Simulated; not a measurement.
# A defect in a wire: armchair graphene nanoribbon (N = 4, H edges), vacancy of one C, part 3 of 5

Wanted: the relaxed defect and the transmission past it, beside the channels of the perfect wire.

DFT PBE, plane waves, PAW; relaxation of a wire's period (the session's first sound run).

So far. Step 2 (The relaxed wire): The cell's length comes to 4.324 Å with spin left out. Step 3 (The wire at its relaxed period): At the computed energy nearest the Fermi level there are 0 channels a spin; the gap is 2.46 eV.

**4. Relaxing the junction**

This step: DFT PBE, plane waves, PAW; relaxation of a junction in a wire, ends held.

System of this step: armchair graphene nanoribbon (N = 4, H edges), vacancy of one C. The cell holds 83 atoms: 55 C and 28 H. Cell: a = 12.543 Å, b = 7.000 Å, c = 30.267 Å, α = 90.0°, β = 90.0°, γ = 90.0°. Regions: held atoms, 48 atoms (32 C and 16 H); free atoms, 35 atoms (23 C and 12 H). Vacuum lies along a and b. The structure's axis is c.

35 atoms at the defect are free to relax, while 48 stay where the perfect wire has them, so that the ends still repeat as a lead. The cutoff is set under the files' recommended one to save time.

The input, input.yaml:

```yaml
crystal:
  lattice:
    - [12.543, 0.0, 0.0]
    - [0.0, 7.0, 0.0]
    - [0.0, 0.0, 30.2674502575]
  atoms:
    - { symbol: C, position: [0.354757898, 0.5, 0.001179638] }
    - { symbol: C, position: [0.548978844, 0.5, 0.999903585] }
    - { symbol: C, position: [0.354757898, 0.5, 0.046439409] }
    - { symbol: C, position: [0.548978844, 0.5, 0.047715463] }
    - { symbol: H, position: [0.72172716, 0.5, 0.055671512] }
    - { symbol: H, position: [0.278237967, 0.5, 0.063376107] }
    - { symbol: C, position: [0.450986283, 0.5, 0.071332157] }
    - { symbol: C, position: [0.645207229, 0.5, 0.07260821] }
    - { symbol: C, position: [0.450986283, 0.5, 0.119144034] }
    - { symbol: C, position: [0.645207229, 0.5, 0.117867981] }
    - { symbol: H, position: [0.278237967, 0.5, 0.127100083] }
    - { symbol: H, position: [0.72172716, 0.5, 0.134804679] }
    - { symbol: C, position: [0.354757898, 0.5, 0.144036781] }
    - { symbol: C, position: [0.548978844, 0.5, 0.142760728] }
    - { symbol: C, position: [0.354757898, 0.5, 0.189296552] }
    - { symbol: C, position: [0.548978844, 0.5, 0.190572605] }
    - { symbol: H, position: [0.72172716, 0.5, 0.198528655] }
    - { symbol: H, position: [0.278237967, 0.5, 0.20623325] }
    - { symbol: C, position: [0.450986283, 0.5, 0.214189299] }
    - { symbol: C, position: [0.645207229, 0.5, 0.215465353] }
    - { symbol: C, position: [0.450986283, 0.5, 0.262001177] }
    - { symbol: C, position: [0.645207229, 0.5, 0.260725123] }
    - { symbol: H, position: [0.278237967, 0.5, 0.269957226] }
    - { symbol: H, position: [0.72172716, 0.5, 0.277661822] }
    - { symbol: C, position: [0.354757898, 0.5, 0.286893924] }
    - { symbol: C, position: [0.548978844, 0.5, 0.285617871] }
    - { symbol: C, position: [0.354757898, 0.5, 0.332153695] }
    - { symbol: C, position: [0.548978844, 0.5, 0.333429748] }
    - { symbol: H, position: [0.72172716, 0.5, 0.341385797] }
    - { symbol: H, position: [0.278237967, 0.5, 0.349090393] }
    - { symbol: C, position: [0.450986283, 0.5, 0.357046442] }
    - { symbol: C, position: [0.645207229, 0.5, 0.358322496] }
    - { symbol: C, position: [0.450986283, 0.5, 0.40485832] }
    - { symbol: C, position: [0.645207229, 0.5, 0.403582266] }
    - { symbol: H, position: [0.278237967, 0.5, 0.412814369] }
    - { symbol: H, position: [0.72172716, 0.5, 0.420518964] }
    - { symbol: C, position: [0.354757898, 0.5, 0.429751067] }
    - { symbol: C, position: [0.548978844, 0.5, 0.428475014] }
    - { symbol: C, position: [0.35714967, 0.507142857, 0.475010838], spin: 0.6 }
    - { symbol: C, position: [0.548978844, 0.5, 0.476286891] }
    - { symbol: H, position: [0.72172716, 0.5, 0.48424294] }
    - { symbol: H, position: [0.278237967, 0.5, 0.491947536] }
    - { symbol: C, position: [0.645207229, 0.5, 0.501179638] }
    - { symbol: C, position: [0.450986283, 0.5, 0.547715463] }
    - { symbol: C, position: [0.645207229, 0.5, 0.546439409] }
    - { symbol: H, position: [0.278237967, 0.5, 0.555671512] }
    - { symbol: H, position: [0.72172716, 0.5, 0.563376107] }
    - { symbol: C, position: [0.354757898, 0.5, 0.57260821] }
    - { symbol: C, position: [0.548978844, 0.5, 0.571332157] }
    - { symbol: C, position: [0.354757898, 0.5, 0.617867981] }
    - { symbol: C, position: [0.548978844, 0.5, 0.619144034] }
    - { symbol: H, position: [0.72172716, 0.5, 0.627100083] }
    - { symbol: H, position: [0.278237967, 0.5, 0.634804679] }
    - { symbol: C, position: [0.450986283, 0.5, 0.642760728] }
    - { symbol: C, position: [0.645207229, 0.5, 0.644036781] }
    - { symbol: C, position: [0.450986283, 0.5, 0.690572605] }
    - { symbol: C, position: [0.645207229, 0.5, 0.689296552] }
    - { symbol: H, position: [0.278237967, 0.5, 0.698528655] }
    - { symbol: H, position: [0.72172716, 0.5, 0.70623325] }
    - { symbol: C, position: [0.354757898, 0.5, 0.715465353] }
    - { symbol: C, position: [0.548978844, 0.5, 0.714189299] }
    - { symbol: C, position: [0.354757898, 0.5, 0.760725123] }
    - { symbol: C, position: [0.548978844, 0.5, 0.762001177] }
    - { symbol: H, position: [0.72172716, 0.5, 0.769957226] }
    - { symbol: H, position: [0.278237967, 0.5, 0.777661822] }
    - { symbol: C, position: [0.450986283, 0.5, 0.785617871] }
    - { symbol: C, position: [0.645207229, 0.5, 0.786893924] }
    - { symbol: C, position: [0.450986283, 0.5, 0.833429748] }
    - { symbol: C, position: [0.645207229, 0.5, 0.832153695] }
    - { symbol: H, position: [0.278237967, 0.5, 0.841385797] }
    - { symbol: H, position: [0.72172716, 0.5, 0.849090393] }
    - { symbol: C, position: [0.354757898, 0.5, 0.858322496] }
    - { symbol: C, position: [0.548978844, 0.5, 0.857046442] }
    - { symbol: C, position: [0.354757898, 0.5, 0.903582266] }
    - { symbol: C, position: [0.548978844, 0.5, 0.90485832] }
    - { symbol: H, position: [0.72172716, 0.5, 0.912814369] }
    - { symbol: H, position: [0.278237967, 0.5, 0.920518964] }
    - { symbol: C, position: [0.450986283, 0.5, 0.928475014] }
    - { symbol: C, position: [0.645207229, 0.5, 0.929751067] }
    - { symbol: C, position: [0.450986283, 0.5, 0.976286891] }
    - { symbol: C, position: [0.645207229, 0.5, 0.975010838] }
    - { symbol: H, position: [0.278237967, 0.5, 0.98424294] }
    - { symbol: H, position: [0.72172716, 0.5, 0.991947536] }
magnetization:
  spin_polarized: true
kpoints:
  mp_grid: { grid: [1, 1, 1] }
scf:
  occupations: { method: fermi_dirac, width: 0.1 }
hamiltonian:
  xc: pbe
relax:
  constraints:
    - { sites: [0, 1, 2, 3, 4, 5, 6, 7, 8, 9, 10, 11, 12, 13, 14, 15, 16, 17, 18, 19, 20, 21, 22, 23, 59, 60, 61, 62, 63, 64, 65, 66, 67, 68, 69, 70, 71, 72, 73, 74, 75, 76, 77, 78, 79, 80, 81, 82] }
  f_tol: 0.07
  max_steps: 30
basis:
  ecutwfc: "340 eV"
```

Started as:

```bash
$ dft run input.yaml --threads 4 --pin off --max-ram 16384MiB --backend cpu --events-out ev --progress --plain --runs-dir out
```

Numbers of over 12 decimals in the logs are rounded to 6 here.

The log of the run:

```text
[...]
Crystal: 83 atoms, lattice volume = 2657.512 Å³
Basis set: ecut = 340 eV, 37915 PW (Γ), exchange–correlation on 160×90×384 points (8 copies of the dense FFT grid, shifted against one another)
Bands: 208, of which v1, the nominal top of the filled ones, is band 124 counted from 1 (123 counted from 0)
Symmetry: 1 space group operations
[...]
k-points: 1
[...]
Starting moments: Σ|m| = 0.6 μB on 1 of 83 sites
[...]
SCF iter   1: F=—  HF=-14281.337791 eV  |F-HF|=—  |Δ(HF+E_count)|=         —  Δρ=3.30e-2 (↑3.28e-2 ↓3.30e-2)  dr2=1.26e2  dr2_m=5.52e-2  M=0.106 μB ∫|m|=0.315 μB  β_m=0.30  ethr=3.10e-3  ⟨swp⟩=5.0  Hψ=1722  notcnv=0  defer=94
[...]
spin=Collinear: Resta preconditioning applied to the charge; magnetization (m = ρ↑ − ρ↓) channel mixes plain (no charge-response kernel on spin).
SCF iter   2: F=—  HF=-14249.537444 eV  |F-HF|=—  |Δ(HF+E_count)|=    3.18e1  Δρ=2.14e-2 (↑2.13e-2 ↓2.14e-2)  dr2=5.05e1  dr2_m=2.79e-2  M=0.243 μB ∫|m|=0.529 μB  β_m=0.30  ethr=3.10e-3  ⟨swp⟩=3.0  Hψ=792  notcnv=0  defer=130
[...]
SCF iter   9: F=—  HF=-14233.900529 eV  |F-HF|=—  |Δ(HF+E_count)|=   1.27e-2  Δρ=9.29e-4 (↑6.10e-4 ↓9.29e-4)  dr2=1.08e-2  dr2_m=1.37e-2  M=0.584 μB ∫|m|=0.719 μB  β_m=0.30  ethr=3.88e-6  ⟨swp⟩=2.0  Hψ=481  notcnv=0  defer=120
[...]
spin-set hold released at iteration 9 (site moments contracting): the magnetisation degrees of freedom join the quasi-Newton model from the next iteration; the mixer history was flushed
SCF iter  10: F=—  HF=-14233.914534 eV  |F-HF|=—  |Δ(HF+E_count)|=   1.40e-2  Δρ=1.67e-3 (↑1.67e-3 ↓7.38e-4)  dr2=6.80e-2  dr2_m=3.25e-2  M=0.763 μB ∫|m|=0.888 μB  β_m=0.25  ethr=3.88e-6  ⟨swp⟩=2.5  Hψ=504  notcnv=0  defer=121  recentre
[...]
SCF iter  29: F=-14233.973003 eV  HF=-14233.973002 eV  |F-HF|=1.15e-6  |Δ(HF+E_count)|=   6.48e-6  Δρ=7.57e-6 (↑7.57e-6 ↓6.49e-6)  dr2=2.87e-7  dr2_m=1.16e-6  M=1.557 μB ∫|m|=2.094 μB  ethr=2.39e-9  ⟨swp⟩=4.0  Hψ=932  notcnv=0
SCF 1 converged in 29 iterations: F = -14233.973003 eV  dr2 = 2.87e-7
[...]
relax step   1: F+E_penalty+E_count = -14233.97300327 eV  Δ(F+E_penalty+E_count) = +0.000e0 eV  max|allowed force component| = 2.576e0 eV/Å  Δτ_max = 0.0000 Å  (29 SCF iters, dr2 threshold 1.00e-4 eV, accepted)
[...]
Starting moments: Σ|m| = 0.6 μB on 1 of 83 sites; this step starts from the density that it was given
[...]
SCF iter  12: F=-14234.742940 eV  HF=-14234.742941 eV  |F-HF|=8.42e-7  |Δ(HF+E_count)|=   3.53e-6  Δρ=8.90e-6 (↑8.90e-6 ↓6.14e-6)  dr2=2.35e-6  dr2_m=1.06e-6  M=1.765 μB ∫|m|=2.359 μB  ethr=2.00e-9  ⟨swp⟩=1.0  Hψ=962  notcnv=0
SCF 2 converged in 12 iterations: F = -14234.742940 eV  dr2 = 2.35e-6
[...]
relax step   2: F+E_penalty+E_count = -14234.74293986 eV  Δ(F+E_penalty+E_count) = -7.699e-1 eV  max|allowed force component| = 1.756e0 eV/Å  Δτ_max = 0.1948 Å  (12 SCF iters, dr2 threshold 1.00e-4 eV, accepted)
SCF iter   1: F=—  HF=-14235.556407 eV  |F-HF|=—  |Δ(HF+E_count)|=         —  Δρ=2.81e-3 (↑2.60e-3 ↓2.81e-3)  dr2=4.77e-1  dr2_m=2.20e-2  M=1.809 μB ∫|m|=2.373 μB  β_m=0.30  ethr=1.93e-3  ⟨swp⟩=5.0  Hψ=1097  notcnv=0  defer=129
[...]
SCF iter   9: F=-14235.474422 eV  HF=-14235.474421 eV  |F-HF|=2.61e-7  |Δ(HF+E_count)|=   2.30e-6  Δρ=6.55e-6 (↑6.55e-6 ↓5.44e-6)  dr2=6.76e-7  dr2_m=7.85e-7  M=1.811 μB ∫|m|=2.388 μB  ethr=2.10e-9  ⟨swp⟩=1.0  Hψ=943  notcnv=0
SCF 3 converged in 9 iterations: F = -14235.474422 eV  dr2 = 6.76e-7
[...]
relax step   3: F+E_penalty+E_count = -14235.47442163 eV  Δ(F+E_penalty+E_count) = -7.315e-1 eV  max|allowed force component| = 1.719e0 eV/Å  Δτ_max = 0.1951 Å  (9 SCF iters, dr2 threshold 1.00e-4 eV, accepted)
[... from here on, the SCF cycles and remarks between the steps are left out ...]
relax step   4: F+E_penalty+E_count = -14236.27124278 eV  Δ(F+E_penalty+E_count) = -7.968e-1 eV  max|allowed force component| = 2.406e0 eV/Å  Δτ_max = 0.1952 Å  (9 SCF iters, dr2 threshold 1.00e-4 eV, accepted)
relax step   5: F+E_penalty+E_count = -14237.09481481 eV  Δ(F+E_penalty+E_count) = -8.236e-1 eV  max|allowed force component| = 1.551e0 eV/Å  Δτ_max = 0.1927 Å  (10 SCF iters, dr2 threshold 1.00e-4 eV, accepted)
relax step   6: F+E_penalty+E_count = -14237.33963632 eV  Δ(F+E_penalty+E_count) = -2.448e-1 eV  max|allowed force component| = 3.045e0 eV/Å  Δτ_max = 0.1948 Å  (10 SCF iters, dr2 threshold 1.00e-4 eV, accepted)
relax step   7: F+E_penalty+E_count = -14237.53509275 eV  Δ(F+E_penalty+E_count) = -1.955e-1 eV  max|allowed force component| = 1.026e0 eV/Å  Δτ_max = 0.2000 Å  (9 SCF iters, dr2 threshold 1.00e-4 eV, accepted)
relax step   8: F+E_penalty+E_count = -14237.62180800 eV  Δ(F+E_penalty+E_count) = -8.672e-2 eV  max|allowed force component| = 3.609e-1 eV/Å  Δτ_max = 0.1947 Å  (9 SCF iters, dr2 threshold 1.00e-4 eV, accepted)
relax step   9: F+E_penalty+E_count = -14237.71304860 eV  Δ(F+E_penalty+E_count) = -9.124e-2 eV  max|allowed force component| = 2.773e-1 eV/Å  Δτ_max = 0.1909 Å  (13 SCF iters, dr2 threshold 1.48e-5 eV, accepted)
relax step  10: F+E_penalty+E_count = -14237.82764611 eV  Δ(F+E_penalty+E_count) = -1.146e-1 eV  max|allowed force component| = 3.872e-1 eV/Å  Δτ_max = 0.1950 Å  (19 SCF iters, dr2 threshold 9.52e-6 eV, accepted)
relax step  11: F+E_penalty+E_count = -14237.93515599 eV  Δ(F+E_penalty+E_count) = -1.075e-1 eV  max|allowed force component| = 7.141e-1 eV/Å  Δτ_max = 0.1953 Å  (12 SCF iters, dr2 threshold 8.85e-5 eV, accepted)
relax step  12: F+E_penalty+E_count = -14238.03667910 eV  Δ(F+E_penalty+E_count) = -1.015e-1 eV  max|allowed force component| = 1.058e0 eV/Å  Δτ_max = 0.1965 Å  (13 SCF iters, dr2 threshold 1.00e-4 eV, accepted)
relax step  13: F+E_penalty+E_count = -14238.20437953 eV  Δ(F+E_penalty+E_count) = -1.677e-1 eV  max|allowed force component| = 1.739e0 eV/Å  Δτ_max = 0.1950 Å  (16 SCF iters, dr2 threshold 1.00e-4 eV, accepted)
relax step  14: F+E_penalty+E_count = -14238.47212820 eV  Δ(F+E_penalty+E_count) = -2.677e-1 eV  max|allowed force component| = 2.565e0 eV/Å  Δτ_max = 0.1949 Å  (9 SCF iters, dr2 threshold 1.00e-4 eV, accepted)
relax step  15: F+E_penalty+E_count = -14238.94862827 eV  Δ(F+E_penalty+E_count) = -4.765e-1 eV  max|allowed force component| = 3.122e0 eV/Å  Δτ_max = 0.1952 Å  (9 SCF iters, dr2 threshold 1.00e-4 eV, accepted)
[...]
atom   7  C      0.00612685     0.00024603    -0.00104613
  atom   8  C     -0.01942430    -0.00013542    -0.00558060
  atom   9  C     -0.01718621     0.00067322     0.00426872
  atom  10  C     -0.01603991    -0.00024536     0.00807013
  atom  11  H     -0.04091104    -0.00092803    -0.02246062
  atom  12  H      0.04057385     0.00022299     0.02392849
  atom  13  C      0.02386980    -0.00110709    -0.03344102
  atom  14  C     -0.01437128    -0.00096182     0.02994051
  atom  15  C      0.04531812     0.00538091     0.05291024
  atom  16  C     -0.06478644    -0.00803710    -0.00865194
  atom  17  H      0.04236581     0.01068053    -0.01394380
  atom  18  H     -0.05232953     0.00049531     0.03576862
  atom  19  C     -0.05699152     0.00596694     0.00798309
  atom  20  C     -0.03840232     0.01079775     0.08856913
  atom  21  C     -0.25446238    -0.02289543     1.05799575
  atom  22  C     -0.06207695    -0.06032182     0.05670249
  atom  23  H      0.67486402     0.02417357     0.89142130
  atom  24  H      0.01898885     0.02630458    -0.13979440
  atom  25  C     -0.00170534    -0.00086597    -0.00644004
  atom  26  C      0.00391787    -0.00051589     0.00573506
  atom  27  C     -0.00111987     0.00127991     0.00332782
  atom  28  C      0.00033408    -0.00279592    -0.00331371
  atom  29  H      0.00128154     0.00892206    -0.00580920
  atom  30  H     -0.00174557    -0.00135306    -0.00465354
  atom  31  C      0.00208702     0.00140758    -0.00123019
  atom  32  C      0.00336724     0.00852775    -0.00233382
  atom  33  C      0.01941130    -0.00041989    -0.01916407
  atom  34  C     -0.00316867     0.00028662     0.00398105
  atom  35  H     -0.00008386     0.00587695     0.00489792
  atom  36  H      0.00094771     0.00055171    -0.00454631
  atom  37  C     -0.01527633     0.00378426     0.00054401
  atom  38  C     -0.01073418    -0.01783896    -0.04516503
  atom  39  C      0.03534286    -0.00738463     0.00764458
  atom  40  C     -0.01716040     0.01609644     0.04453254
[...]
atom  72  C      0.02642639    -0.00050436    -0.01744551
  atom  73  C     -0.02178675     0.00137308     0.00453091
  atom  74  C      0.02532962    -0.00018771     0.01369770
  atom  75  C     -0.00557907     0.00000509    -0.00601196
  atom  76  H      0.04158816     0.00001039    -0.02334563
  atom  77  H     -0.04099839     0.00016734     0.02347067
  atom  78  C      0.00306158    -0.00023593     0.00196971
  atom  79  C     -0.02132406     0.00004828    -0.01104463
  atom  80  C      0.00449999     0.00002674    -0.00153497
  atom  81  C     -0.02298709    -0.00001974     0.00900259
  atom  82  H     -0.04154723    -0.00001724    -0.02333100
  atom  83  H      0.04108858    -0.00001228     0.02363644
  max |Σ_I F_I| component: 1.19e-4 eV/Å
--- Relaxed structure (22 steps of the walk, 21 accepted, 0 SCFs on fresh bases) ---
  F+E_penalty+E_count = -14239.87990295 eV   max|allowed force component| = 4.517e-2 eV/Å
  atoms:
    - { symbol: C, position: [0.354757898, 0.5, 0.001179638] }
    - { symbol: C, position: [0.548978844, 0.5, 0.999903585] }
    - { symbol: C, position: [0.354757898, 0.5, 0.046439409] }
    - { symbol: C, position: [0.548978844, 0.5, 0.047715463] }
    - { symbol: H, position: [0.72172716, 0.5, 0.055671512] }
    - { symbol: H, position: [0.278237967, 0.5, 0.063376107] }
    - { symbol: C, position: [0.450986, 0.5, 0.071332157] }
    - { symbol: C, position: [0.645207229, 0.5, 0.07260821] }
    - { symbol: C, position: [0.450986, 0.5, 0.119144034] }
    - { symbol: C, position: [0.645207229, 0.5, 0.117867981] }
    - { symbol: H, position: [0.278237967, 0.5, 0.127100083] }
    - { symbol: H, position: [0.72172716, 0.5, 0.134804679] }
    - { symbol: C, position: [0.354757898, 0.5, 0.144036781] }
    - { symbol: C, position: [0.548978844, 0.5, 0.142760728] }
    - { symbol: C, position: [0.354757898, 0.5, 0.189296552] }
    - { symbol: C, position: [0.548978844, 0.5, 0.190572605] }
    - { symbol: H, position: [0.72172716, 0.5, 0.198528655] }
    - { symbol: H, position: [0.278237967, 0.5, 0.20623325] }
    - { symbol: C, position: [0.450986, 0.5, 0.214189] }
    - { symbol: C, position: [0.645207229, 0.5, 0.215465353] }
    - { symbol: C, position: [0.450986, 0.5, 0.262001177] }
    - { symbol: C, position: [0.645207229, 0.5, 0.260725123] }
    - { symbol: H, position: [0.278237967, 0.5, 0.269957226] }
    - { symbol: H, position: [0.72172716, 0.5, 0.277661822] }
    - { symbol: C, position: [0.355926, 0.500804, 0.288400] }
    - { symbol: C, position: [0.549122, 0.498798, 0.286124] }
    - { symbol: C, position: [0.359788, 0.503004, 0.334851] }
    - { symbol: C, position: [0.552257, 0.497827, 0.334275] }
    - { symbol: H, position: [0.726743, 0.479250, 0.335145] }
    - { symbol: H, position: [0.283927, 0.505170, 0.352658] }
    - { symbol: C, position: [0.456802, 0.502844, 0.360362] }
    - { symbol: C, position: [0.655441, 0.492408, 0.355280] }
    - { symbol: C, position: [0.469270, 0.508445, 0.410672] }
    - { symbol: C, position: [0.668728, 0.503786, 0.399756] }
    - { symbol: H, position: [0.315751, 0.519293, 0.447580] }
    - { symbol: H, position: [0.748754, 0.501776, 0.413943] }
    - { symbol: C, position: [0.402575, 0.513098, 0.448020] }
    - { symbol: C, position: [0.578744, 0.516776, 0.427804] }
    - { symbol: C, position: [0.468907, 0.554556, 0.490692] }
    - { symbol: C, position: [0.580351, 0.537415, 0.473536] }
    - { symbol: H, position: [0.749343, 0.547870, 0.488094] }
    - { symbol: H, position: [0.455188, 0.713258, 0.490649] }
    - { symbol: C, position: [0.669040, 0.544037, 0.502061] }
    - { symbol: C, position: [0.459873, 0.514134, 0.542058] }
    - { symbol: C, position: [0.656871, 0.540622, 0.547041] }
    - { symbol: H, position: [0.288184, 0.491112, 0.548476] }
    - { symbol: H, position: [0.728641, 0.549053, 0.567123] }
    - { symbol: C, position: [0.363825, 0.498534, 0.566344] }
    - { symbol: C, position: [0.554768, 0.521931, 0.568380] }
    - { symbol: C, position: [0.359516, 0.492671, 0.612656] }
    - { symbol: C, position: [0.550582, 0.511641, 0.616799] }
    - { symbol: H, position: [0.723097, 0.515019, 0.627278] }
    - { symbol: H, position: [0.280643, 0.480008, 0.627635] }
    - { symbol: C, position: [0.451485, 0.501178, 0.640289] }
    - { symbol: C, position: [0.645278, 0.511337, 0.643192] }
    - { symbol: C, position: [0.450701, 0.499550, 0.689537] }
    - { symbol: C, position: [0.644597, 0.504293, 0.688573] }
    - { symbol: H, position: [0.278017, 0.500755, 0.698402] }
    - { symbol: H, position: [0.721660, 0.503276, 0.705247] }
    - { symbol: C, position: [0.354757898, 0.5, 0.715465353] }
[...]
- { symbol: H, position: [0.72172716, 0.5, 0.769957] }
    - { symbol: H, position: [0.278237967, 0.5, 0.777662] }
    - { symbol: C, position: [0.450986, 0.5, 0.785618] }
    - { symbol: C, position: [0.645207229, 0.5, 0.786893924] }
    - { symbol: C, position: [0.450986, 0.5, 0.833429748] }
    - { symbol: C, position: [0.645207229, 0.5, 0.832153695] }
    - { symbol: H, position: [0.278237967, 0.5, 0.841385797] }
    - { symbol: H, position: [0.72172716, 0.5, 0.849090393] }
    - { symbol: C, position: [0.354757898, 0.5, 0.858322496] }
    - { symbol: C, position: [0.548978844, 0.5, 0.857046442] }
    - { symbol: C, position: [0.354757898, 0.5, 0.903582266] }
    - { symbol: C, position: [0.548978844, 0.5, 0.90485832] }
    - { symbol: H, position: [0.72172716, 0.5, 0.912814369] }
    - { symbol: H, position: [0.278237967, 0.5, 0.920518964] }
    - { symbol: C, position: [0.450986, 0.5, 0.928475014] }
    - { symbol: C, position: [0.645207229, 0.5, 0.929751067] }
    - { symbol: C, position: [0.450986, 0.5, 0.976286891] }
    - { symbol: C, position: [0.645207229, 0.5, 0.975010838] }
    - { symbol: H, position: [0.278237967, 0.5, 0.98424294] }
    - { symbol: H, position: [0.72172716, 0.5, 0.991947536] }
[key lines of the parts left out:]
SCF converged after 9 iterations
Magnetization: 0.0000 μB (124.0000 up, 124.0000 down)
Free energy (F): -14239.879903 eV
Fermi energy:    -1.592821 eV
```

It took 6.8 min on 4 threads of Arm Neoverse V2, shared host; peak memory 2.5 GiB.

(Continued in part 4 of 5.)

[Logs are printed without paths, hosts, clocks, repeated set-up lines and the standing remarks that a program may print on its own settings, such as how far it seeks lower states.]

[Hosts, paths, dates, database ids (printed as entryN), source tags and the programs' standing remarks are cut or masked in the printed files.]
